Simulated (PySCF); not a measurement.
All values below come from TPSSh-D3(BJ)/def2-TZVP // B3LYP-D3(BJ)/def2-TZVP (PySCF 2.14.0). All species are isolated molecules in the gas phase. 

Reference species (SMILES): `[NH2][Al][NH2]` (neutral, multiplicity 2).

```
Property                          Value
-----------------------------  --------
dipole moment                    0.87 D
highest occupied spin orbital  -4.97 eV
```

Changed species: `[AlH2]` (radical fragment; the reference has radical fragment).

Q: Give the shifts of the dipole moment and highest occupied spin orbital.

A: the dipole moment falls by 0.45 D, to 0.42 D; the highest occupied spin orbital falls by 0.20 eV, to -5.17 eV.
